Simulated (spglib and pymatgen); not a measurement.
Simulated powder pattern, Cu Kα1, λ = 1.54056 Å (kinematic, ideal powder, no thermal factors, no anomalous dispersion; the 14 strongest lines at most, above 1 %, up to 2θ = 90°):

```
2θ (°)  I/Imax (%)
------  ----------
13.90           23
24.20          100
28.02           92
30.59           13
36.66           14
40.04           64
47.33           39
49.58           21
55.40           12
57.91          9.2
63.68           13
65.54           23
72.73           15
77.51           12
```

Task: Pick the candidate that matches the pattern.
A. RbBa2I5, P2₁/c (No. 14), a = 10.5132 Å, b = 9.3610 Å, c = 14.9808 Å, α = γ = 90.00°, β = 90.05°
B. Rb2LaI5, Pnma (No. 62), a = 14.8206 Å, b = 10.1285 Å, c = 9.3659 Å, α = β = γ = 90.00°
C. Rb3I2Br, Immm (No. 71), a = 5.1098 Å, b = 7.2724 Å, c = 15.3932 Å, α = β = γ = 90.00°
D. Rb3ScI6, Fm-3m (No. 225), a = b = c = 12.7283 Å, α = β = γ = 90.00°

Result: D, Rb3ScI6, Fm-3m (No. 225), a = b = c = 12.7283 Å, α = β = γ = 90.00°

Other candidates: Rb2LaI5, DFT-relaxed, Materials Project mp-1209667; Rb3I2Br, DFT-relaxed, Materials Project mp-1219640; RbBa2I5, DFT-relaxed, Materials Project mp-1209423.

The structure is the DFT-relaxed one (GGA, GGA+U or r2SCAN) of Materials Project entry mp-1114154. By spglib and pymatgen, symprec 0.01 Å.
